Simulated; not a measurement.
# 2H-HfI2 monolayer in a perpendicular field

Wanted: the out-of-plane response of the 2H-HfI2 monolayer. A positive field points along +c.

Calculated with an electronic-structure code; plane-wave DFT, PBE-D3(BJ), built-in PAW (set soft_1); PAW set soft_1.

### Step 1. Starting point

The cell holds 3 atoms: 2 I and 1 Hf. Its edges and angles: a = 4.049 Å, b = 4.049 Å, c = 38.988 Å, α = 90.0°, β = 90.0°, γ = 120.0°. Vacuum lies along c.

### Step 2. Relaxation

The starting cell is a guess, so the in-plane lattice and the atoms are relaxed first, with the slab cut off from its images along the normal.

Input file input.yaml:

```yaml
crystal:
  lattice:
    - [4.0491, 0.0, 0.0]
    - [-2.02455, 3.5066234625, 0.0]
    - [0.0, 0.0, 38.9875736865]
  atoms:
    - { symbol: I, position: [0.3333333333, 0.6666666667, 0.4488609663] }
    - { symbol: Hf, position: [0.0, 0.0, 0.5] }
    - { symbol: I, position: [0.3333333333, 0.6666666667, 0.5511390337] }
  periodic: [true, true, false]
kpoints:
  mp_grid: { grid: [12, 12, 1] }
hamiltonian:
  xc: pbe
  dispersion: d3bj
  pseudopotentials: { kind: paw, paw: { folder: soft_1 } }
scf:
  occupations: { method: fermi_dirac, width: 0.05 }
  convergence: { dr2_threshold: 1.0e-09 }
relax:
  f_tol: 0.004
  max_steps: 90
  cell: {}
output:
  write_potential: true
  write_density: true
  volumetric_format: npy
```

Command:

```
$ dft run input.yaml --threads 2 --pin off --max-ram 3072MiB --backend cpu --events-out ev --progress --plain --runs-dir out
```

Numbers of over 12 decimals in the logs are rounded to 6 here.

The program printed:

```text
Warning: relax.cell: scf.convergence.dr2_threshold = 1e-9 eV is looser than the 1.53333299007e-10 eV advised for a relaxation that steers and ends on the stress (1e-10 eV for each atom of the cell: 3, times the square of relax.cell.stress_2d_tol = 0.05 N/m over 14.0 Å (the atoms' height at the walk's start and 5 Å past either face), 3.575e-2 GPa, over a crystal's default 0.05). What an SCF threshold leaves in a stress goes as its square root, and in the free energy as the threshold itself, and one threshold admits the most on a small cell: [figures from the program's tests cut] Set scf.convergence.dr2_threshold to 1.53333299007e-10 eV or tighter. [rest of the remark cut]
Engine: dft, aarch64-unknown-linux-gnu
Pseudopotentials: kind: paw
Pseudopotential: I, paw, valence charge 17, recommended cutoff 420 eV (normal), soft_1/I.paw
Pseudopotential: Hf, paw, valence charge 26, recommended cutoff 420 eV (normal), soft_1/Hf.paw
Functional definition: PBE
  parameter kappa = 0.804
  parameter beta = 0.066725
  exchange = pbe_x(kappa = kappa, mu = beta*pi^2/3)
  correlation = pbe_c(beta = beta)
Crystal: 3 atoms, lattice volume = 553.572 Å³
Basis set: ecut = 420 eV, 10835 PW (Γ), exchange–correlation on 60×60×540 points (8 copies of the dense FFT grid, shifted against one another)
Bands: 36, of which v1, the nominal top of the filled ones, is band 30 counted from 1 (29 counted from 0)
Symmetry: 12 space group operations
Space group: P-6m2 (ITA 187), of the structure as read, at distance tolerance 8.2e-5 Å
k-points: 19 of 144 (time reversal used)
Non-local potential: I, projectors of the file, l = 0: 2, l = 1: 2, l = 2: 2, l = 3: 1
Non-local potential: Hf, projectors of the file, l = 0: 3, l = 1: 2, l = 2: 2, l = 3: 3
PAW form: soft (Blöchl's): semilocal exchange-correlation on the pseudo side does not see the compensation charge
PAW one-centre angular grid: I, 590 points (default); XC on 64 Gauss nodes
PAW one-centre angular grid: Hf, 590 points (default); XC on 64 Gauss nodes
Initial density: superposition of atomic densities (neutral atoms: chi_scale 0, normalization atom)
Initial wavefunctions: pseudopotential atomic-orbital guess
Functional: x = pbe(κ = 0.804, μ = 0.219515), c = pbe(β = 0.066725)
iter 1 solved again at ethr=1.10e-3 eV; its pass at ethr=3.10e-3 eV (dr2=6.62e-1 eV) is discarded
SCF iter   1: F=—  HF=-30750.681889 eV  |F-HF|=—  |Δ(HF+E_count)|=         —  Δρ=8.35e-3  dr2=6.91e-1  ethr=1.10e-3  ⟨swp⟩=1.7  Hψ=5180  notcnv=0
preconditioner: auto → Resta (q_TF=auto, 1.884 Å⁻¹)  ε∞=1.6  [insulator: Δε(μ)=0.933 eV  Ē_g=11.247 eV  σ=0.050 eV  W_gap=1.00  n_scr=64 (ndim 8)  ℏωp=8.9 eV  f_vac=0.794  D(μ)=0.00/eV (n_scr^D=0)  ε∞_Penn≈1.6  vacuum switching on, ρ_ref=9.2e-3 e/Å³]
SCF iter   2: F=—  HF=-30750.555273 eV  |F-HF|=—  |Δ(HF+E_count)|=   1.27e-1  Δρ=4.28e-3  dr2=1.06e-1  ethr=1.10e-3  ⟨swp⟩=4.9  Hψ=1358  notcnv=0
SCF iter   3: F=—  HF=-30750.553132 eV  |F-HF|=—  |Δ(HF+E_count)|=   2.14e-3  Δρ=2.11e-3  dr2=4.63e-2  ethr=1.77e-4  ⟨swp⟩=4.7  Hψ=1622  notcnv=0  defer=1
SCF iter   4: F=—  HF=-30750.550779 eV  |F-HF|=—  |Δ(HF+E_count)|=   2.35e-3  Δρ=8.61e-4  dr2=7.15e-3  ethr=7.72e-5  ⟨swp⟩=3.3  Hψ=1102  notcnv=0  defer=1
SCF iter   5: F=—  HF=-30750.550067 eV  |F-HF|=—  |Δ(HF+E_count)|=   7.12e-4  Δρ=3.32e-4  dr2=3.95e-4  ethr=1.19e-5  ⟨swp⟩=3.5  Hψ=1446  notcnv=0  defer=1
SCF iter   6: F=—  HF=-30750.550150 eV  |F-HF|=—  |Δ(HF+E_count)|=   8.33e-5  Δρ=8.07e-5  dr2=1.91e-5  ethr=6.58e-7  ⟨swp⟩=2.9  Hψ=1141  notcnv=0  defer=1
SCF iter   7: F=—  HF=-30750.550178 eV  |F-HF|=—  |Δ(HF+E_count)|=   2.81e-5  Δρ=1.68e-5  dr2=1.04e-6  ethr=3.19e-8  ⟨swp⟩=3.0  Hψ=1340  notcnv=0  defer=1
SCF iter   8: F=—  HF=-30750.550197 eV  |F-HF|=—  |Δ(HF+E_count)|=   1.83e-5  Δρ=4.13e-6  dr2=5.98e-8  ethr=1.73e-9  ⟨swp⟩=3.0  Hψ=1419  notcnv=0  defer=1
SCF iter   9: F=—  HF=-30750.550197 eV  |F-HF|=—  |Δ(HF+E_count)|=   8.71e-8  Δρ=7.31e-7  dr2=3.41e-9  ethr=9.97e-11  ⟨swp⟩=3.1  Hψ=1376  notcnv=0  defer=1
SCF iter  10: F=-30750.550197 eV  HF=-30750.550197 eV  |F-HF|=5.09e-11  |Δ(HF+E_count)|=   1.44e-9  Δρ=1.81e-7  dr2=1.35e-10  ethr=1.67e-12  ⟨swp⟩=12.0  Hψ=5052  notcnv=0
SCF 1 converged in 10 iterations: F = -30750.550197 eV  dr2 = 1.35e-10
  greatest PAW one-centre occupation: 0.999 electrons in one spin orbital (limit 2), on the I atom at site 0 (counted from 0), in its partial waves of l = 2
relax step   1: F+E_penalty+E_count = -30750.55019660 eV  Δ(F+E_penalty+E_count) = +0.000e0 eV  max|allowed force component| = 9.754e-1 eV/Å  Δτ_max = 0.0000 Å  P = -6.500 N/m  Ω = 553.572 Å³  fix = [c, alpha, beta]  reactions: c -0.000 N/m  (10 SCF iters, accepted)
Crystal: 3 atoms, lattice volume = 500.889 Å³
Basis set: ecut = 420 eV, 9827 PW (Γ), exchange–correlation on 60×60×540 points (8 copies of the dense FFT grid, shifted against one another)
Initial density: handed on by an earlier stage of this run
Initial wavefunctions: those handed on with the density
iter 1 solved again at ethr=1.00e-3 eV; its pass at ethr=3.10e-3 eV (dr2=6.02e-1 eV) is discarded
SCF iter   1: F=—  HF=-30751.129455 eV  |F-HF|=—  |Δ(HF+E_count)|=         —  Δρ=5.69e-3  dr2=5.98e-1  ethr=1.00e-3  ⟨swp⟩=1.9  Hψ=4970  notcnv=0
preconditioner: auto → Resta (q_TF=auto, 1.916 Å⁻¹)  ε∞=1.6  [insulator: Δε(μ)=1.073 eV  Ē_g=11.915 eV  σ=0.050 eV  W_gap=1.00  n_scr=52 (ndim 8)  ℏωp=9.4 eV  f_vac=0.805  D(μ)=0.00/eV (n_scr^D=0)  ε∞_Penn≈1.6  vacuum switching on, ρ_ref=1.0e-2 e/Å³]
SCF iter   2: F=—  HF=-30751.073381 eV  |F-HF|=—  |Δ(HF+E_count)|=   5.61e-2  Δρ=3.08e-3  dr2=2.70e-1  ethr=9.97e-4  ⟨swp⟩=5.4  Hψ=1381  notcnv=0  defer=1
SCF iter   3: F=—  HF=-30751.019708 eV  |F-HF|=—  |Δ(HF+E_count)|=   5.37e-2  Δρ=1.25e-3  dr2=5.99e-3  ethr=4.50e-4  ⟨swp⟩=4.3  Hψ=1264  notcnv=0  defer=10
SCF iter   4: F=—  HF=-30751.020526 eV  |F-HF|=—  |Δ(HF+E_count)|=   8.18e-4  Δρ=4.82e-4  dr2=2.30e-3  ethr=9.98e-6  ⟨swp⟩=3.0  Hψ=1533  notcnv=0  defer=10
SCF iter   5: F=—  HF=-30751.019975 eV  |F-HF|=—  |Δ(HF+E_count)|=   5.51e-4  Δρ=1.22e-4  dr2=5.58e-5  ethr=3.84e-6  ⟨swp⟩=3.2  Hψ=1351  notcnv=0  defer=10
SCF iter   6: F=—  HF=-30751.019983 eV  |F-HF|=—  |Δ(HF+E_count)|=   7.88e-6  Δρ=7.02e-5  dr2=1.75e-5  ethr=9.31e-8  ⟨swp⟩=3.1  Hψ=1522  notcnv=0  defer=10
SCF iter   7: F=—  HF=-30751.019965 eV  |F-HF|=—  |Δ(HF+E_count)|=   1.80e-5  Δρ=1.65e-5  dr2=8.22e-7  ethr=2.92e-8  ⟨swp⟩=2.9  Hψ=1361  notcnv=0  defer=10
SCF iter   8: F=—  HF=-30751.019988 eV  |F-HF|=—  |Δ(HF+E_count)|=   2.26e-5  Δρ=2.70e-6  dr2=3.88e-8  ethr=1.37e-9  ⟨swp⟩=2.9  Hψ=1197  notcnv=0  defer=10
[...]
SCF iter   4: F=—  HF=-30751.130446 eV  |F-HF|=—  |Δ(HF+E_count)|=   4.88e-5  Δρ=1.76e-4  dr2=1.82e-4  ethr=4.94e-7  ⟨swp⟩=3.0  Hψ=1537  notcnv=0
SCF iter   5: F=—  HF=-30751.130452 eV  |F-HF|=—  |Δ(HF+E_count)|=   6.12e-6  Δρ=8.17e-5  dr2=1.36e-4  ethr=3.04e-7  ⟨swp⟩=3.3  Hψ=1435  notcnv=0
SCF iter   6: F=—  HF=-30751.130440 eV  |F-HF|=—  |Δ(HF+E_count)|=   1.20e-5  Δρ=2.80e-5  dr2=1.03e-5  ethr=2.27e-7  ⟨swp⟩=2.2  Hψ=787  notcnv=0
SCF iter   7: F=—  HF=-30751.130456 eV  |F-HF|=—  |Δ(HF+E_count)|=   1.66e-5  Δρ=9.04e-6  dr2=4.15e-7  ethr=1.71e-8  ⟨swp⟩=3.5  Hψ=1379  notcnv=0
SCF iter   8: F=—  HF=-30751.130469 eV  |F-HF|=—  |Δ(HF+E_count)|=   1.24e-5  Δρ=4.30e-6  dr2=8.89e-8  ethr=6.92e-10  ⟨swp⟩=3.2  Hψ=1654  notcnv=0
SCF iter   9: F=—  HF=-30751.130469 eV  |F-HF|=—  |Δ(HF+E_count)|=   1.94e-8  Δρ=1.30e-6  dr2=7.20e-9  ethr=1.48e-10  ⟨swp⟩=3.2  Hψ=1491  notcnv=0
SCF iter  10: F=-30751.130469 eV  HF=-30751.130469 eV  |F-HF|=3.64e-11  |Δ(HF+E_count)|=   1.26e-9  Δρ=2.86e-7  dr2=3.29e-10  ethr=1.67e-12  ⟨swp⟩=10.7  Hψ=6601  notcnv=0
SCF 3 converged in 10 iterations: F = -30751.130469 eV  dr2 = 3.29e-10
relax step   3: F+E_penalty+E_count = -30751.13046879 eV  Δ(F+E_penalty+E_count) = -1.105e-1 eV  max|allowed force component| = 3.305e-3 eV/Å  Δτ_max = 0.1320 Å  P = +0.309 N/m  Ω = 463.745 Å³  energy of the carried Pulay correction = +1.779e-3 eV  fix = [c, alpha, beta]  reactions: c +0.000 N/m  (10 SCF iters, accepted)
[...]
relax step   4: F+E_penalty+E_count = -30751.13107179 eV  Δ(F+E_penalty+E_count) = -6.030e-4 eV  max|allowed force component| = 1.686e-2 eV/Å  Δτ_max = 0.0046 Å  P = -0.119 N/m  Ω = 467.991 Å³  energy of the carried Pulay correction = +1.688e-3 eV  fix = [c, alpha, beta]  reactions: c -0.000 N/m  (8 SCF iters, accepted)
[...]
relax step   5: F+E_penalty+E_count = -30751.13119065 eV  Δ(F+E_penalty+E_count) = -1.189e-4 eV  max|allowed force component| = 2.129e-3 eV/Å  Δτ_max = 0.0006 Å  P = -0.011 N/m  Ω = 467.131 Å³  energy of the carried Pulay correction = +1.706e-3 eV  fix = [c, alpha, beta]  reactions: c -0.000 N/m  (7 SCF iters, accepted)
Basis set: ecut = 420 eV, 9191 PW (Γ), exchange–correlation on 50×50×540 points (8 copies of the dense FFT grid, shifted against one another)
Initial wavefunctions: pseudopotential atomic-orbital guess (no wavefunctions were taken with the density)
iter 1 solved again at ethr=8.47e-7 eV; its pass at ethr=3.10e-3 eV (dr2=5.08e-4 eV) is discarded
SCF iter   1: F=—  HF=-30751.129489 eV  |F-HF|=—  |Δ(HF+E_count)|=         —  Δρ=5.78e-5  dr2=2.97e-6  ethr=8.47e-7  ⟨swp⟩=5.5  Hψ=7171  notcnv=0
preconditioner: auto → Resta (q_TF=auto, 1.938 Å⁻¹)  ε∞=1.7  [insulator: Δε(μ)=0.778 eV  Ē_g=11.858 eV  σ=0.050 eV  W_gap=1.00  n_scr=24 (ndim 8)  ℏωp=9.7 eV  f_vac=0.798  D(μ)=0.00/eV (n_scr^D=0)  ε∞_Penn≈1.7  vacuum switching on, ρ_ref=1.0e-2 e/Å³]
SCF iter   2: F=—  HF=-30751.129518 eV  |F-HF|=—  |Δ(HF+E_count)|=   2.86e-5  Δρ=3.43e-5  dr2=1.97e-6  ethr=4.94e-9  ⟨swp⟩=3.9  Hψ=1744  notcnv=0
SCF iter   3: F=—  HF=-30751.129519 eV  |F-HF|=—  |Δ(HF+E_count)|=   1.13e-6  Δρ=1.53e-5  dr2=3.47e-7  ethr=3.29e-9  ⟨swp⟩=2.6  Hψ=1285  notcnv=0
SCF iter   4: F=—  HF=-30751.129519 eV  |F-HF|=—  |Δ(HF+E_count)|=   6.17e-7  Δρ=5.35e-6  dr2=3.59e-7  ethr=5.79e-10  ⟨swp⟩=3.2  Hψ=1296  notcnv=0
SCF iter   5: F=—  HF=-30751.129519 eV  |F-HF|=—  |Δ(HF+E_count)|=   1.61e-8  Δρ=1.99e-6  dr2=4.14e-9  ethr=5.79e-10  ⟨swp⟩=2.0  Hψ=800  notcnv=0
SCF iter   6: F=—  HF=-30751.129519 eV  |F-HF|=—  |Δ(HF+E_count)|=   1.45e-8  Δρ=6.40e-7  dr2=1.82e-9  ethr=1.67e-12  ⟨swp⟩=18.2  Hψ=6481  notcnv=0
SCF iter   7: F=-30751.129519 eV  HF=-30751.129519 eV  |F-HF|=9.46e-11  |Δ(HF+E_count)|=  4.15e-10  Δρ=2.17e-7  dr2=1.38e-10  ethr=1.67e-12  ⟨swp⟩=10.1  Hψ=4339  notcnv=0
SCF 6 converged in 7 iterations: F = -30751.129519 eV  dr2 = 1.38e-10
relax step   6: F+E_penalty+E_count = -30751.12951928 eV  Δ(F+E_penalty+E_count) = +1.671e-3 eV  max|allowed force component| = 1.416e-3 eV/Å  Δτ_max = 0.0000 Å  P = -0.015 N/m  Ω = 467.131 Å³  fix = [c, alpha, beta]  reactions: c -0.000 N/m  stress off target by 1.46e-2 N/m on what of the cell is left free  SCF on the basis re-selected at this cell (its energy is not comparable with the rows above)  (7 SCF iters)
basis re-selected at this cell: Δ(F+E_penalty+E_count) = +1.671e-3 eV, ΔP = -0.004 N/m vs the last step (what re-selecting the basis moved, of the pressure what is left beyond the Pulay correction that the steps carried, after the strain that the cell walked since its last selection, with what the two solves' SCF thresholds leave and, on support functions, any second-order correction that the steps lacked; it is no measure of the basis error at this ecutwfc). The dense FFT grid was sized anew with the basis: this SCF ran on 25×25×270 points, the steps before it on 30×30×270, so part of this shift can come from that change (see relax.cell in the input reference). [rest of the remark cut]
WARN: The output density's exchange-correlation potential varies sharply where the density is thin. Do not read a vacuum level from v_tot or v_xc, or from such a field of the output density. On a cell that repeats whose density bears no net charge and no dipole along the vacuum's axis use v_es (v_loc + v_h of the components); under efield.dipole_correction with no amplitude use v_es + v_field, which holds any externa [...]
SCF converged after 7 iterations
Free energy (F): -30751.129519 eV
Harris-Foulkes:  -30751.129519 eV  (|F-HF|=9.46e-11)
Internal energy: -30751.129488 eV  (E = F + TS)
E sigma→0 (E₀):  -30751.129504 eV
Entropy (-TS):   -0.000031 eV (-0.010 meV/atom)
Fermi energy:    -2.865069 eV
--- Per-component energies (eV) ---
  E_band       = -1742.356022
  E_kinetic    = 727.265658
  E_local      = -227467.383470  (includes V_loc(G=0)·N_el)
  E_nonlocal   = 289.427608
  E_hartree    = 112948.574106
  E_xc         = -482.271153
  E_vxc        = -477.168770  (∫ρ·V_xc dr)
  E_paw        = -17262.974127  (= ΣΔE_a)
  E_vpaw       = -711.639284  (= ΣTr[D̂ρ^β])
  E_aug_tail   = -0.004912  (compensation charges beyond the density's cutoff)
  E_ewald      = 100497.143530
  E_disp       = -0.906730  (pairwise vdW)
  E_smearing   = -0.000031  (= −TS)
  E_closure    = 0.000000  (closes the sum)
  Σ components = -30751.129519   (vs F -30751.129519, Δ=0.00e0)
--- Forces (eV/Å), atoms counted from 1 ---
  atom   1  I      0.00000000     0.00000000     0.00141555
  atom   2  Hf     0.00000000     0.00000000     0.00000000
  atom   3  I      0.00000000     0.00000000    -0.00141555
  max |Σ_I F_I| component: 4.34e-17 eV/Å
--- 2D stress c σ (N/m, compression-positive) ---
       -0.014606       0.000000       0.000000
        0.000000      -0.014606       0.000000
        0.000000       0.000000      -0.000000
  P = ½ c Tr σ = -0.0146 N/m
--- Band table (eV; the first three rows and the last of 19) ---
  k-point 0: bands = [... 26 lower, -6.1693, -5.7914, -5.7914, -3.9291, -1.8249, -1.8249, -1.5615, -1.5615, ... 2 higher]
  k-point 1: bands = [... 26 lower, -6.1822, -6.1075, -5.9227, -3.8972, -2.0412, -1.8099, -1.6271, -1.4223, ... 2 higher]
  k-point 2: bands = [... 26 lower, -6.8301, -6.2390, -6.2274, -3.8956, -2.3196, -1.7140, -1.6344, -1.1043, ... 2 higher]
  k-point 18: bands = [... 26 lower, -8.4408, -8.3406, -7.3506, -3.2018, -1.5790, -1.5103, -0.6327, -0.4587, ... 2 higher]
  the weakly bound empty levels are not read free of the cell's end (no_gap_told)
--- Relaxed structure (5 steps of the walk, 5 accepted, 1 SCFs on fresh bases) ---
  F+E_penalty+E_count = -30751.12951928 eV   max|allowed force component| = 1.416e-3 eV/Å   (the final SCF, on the basis selected at the relaxed cell)
  cell:  # Å, volume = 467.1310 Å³
    - [3.719554, -1.8293450971240886e-17, 0]
    - [-1.859777, 3.221229, 0]
    - [0, 0, 38.9875736865]
  atoms:
    - { symbol: I, position: [0.333333, 0.666667, 0.449941] }
    - { symbol: Hf, position: [0, -2.878355989888598e-17, 0.500000] }
    - { symbol: I, position: [0.333333, 0.666667, 0.550059] }
```

Wall time 2 min (2 threads of Arm Neoverse V1, shared host); peak memory 0.83 GiB.

Step by step:

| step | energy less that of the first step (eV) | largest force component (eV/Å) | volume (Å³) |
| --- | --- | --- | --- |
| 1 | 0.0000 | 0.9754 | 553.57 |
| 2 | -0.4698 | 0.5703 | 500.89 |
| 3 | -0.5803 | 0.0033 | 463.74 |
| 4 | -0.5809 | 0.0169 | 467.99 |
| 5 | -0.5810 | 0.0021 | 467.13 |
| 6* | -0.5793 | 0.0014 | 467.13 |

Relaxation steps marked * repeat the geometry before them on a plane-wave basis chosen anew for their cell, so energy and pressure can jump there.

Forces are held to the 12 operations that the run works with; a distortion that breaks them can't arise in this run.

| cell as run | before | after | change |
| --- | --- | --- | --- |
| a (Å) | 4.049 | 3.720 | -8.1 % |
| b (Å) | 4.049 | 3.720 | -8.1 % |

The atoms that moved most (Å, along periodic axes as changes of fractional coordinates times the final cell, across vacuum about the mean position):

| atom | dx | dy | dz | length |
| --- | --- | --- | --- | --- |
| I3 | 0.000 | 0.000 | -0.042 | 0.042 |
| I1 | 0.000 | 0.000 | 0.042 | 0.042 |

The relaxed structure:

```xyz
3
Lattice="3.7196 0.0000 0.0000 -1.8598 3.2212 0.0000 0.0000 0.0000 38.9876" Properties=species:S:1:pos:R:3
I     0.0000    2.1475   17.5421
Hf    0.0000    0.0000   19.4938
I     0.0000    2.1475   21.4455
```

The lattice constant a goes from 4.049 to 3.720 Å.

[end of part 1 of 2]

[Logs are printed without paths, hosts, clocks, repeated set-up lines and the standing remarks that a program may print on its own settings, such as how far it seeks lower states.]

[Hosts, paths, dates, database ids (printed as entryN), source tags and the programs' standing remarks are cut or masked in the printed files.]

[Maps of the electrostatic potential energy from the program leave out the sawtooth potential of an applied field or a dipole correction, so their vacuum need not be flat; planar profiles and work functions include it.]
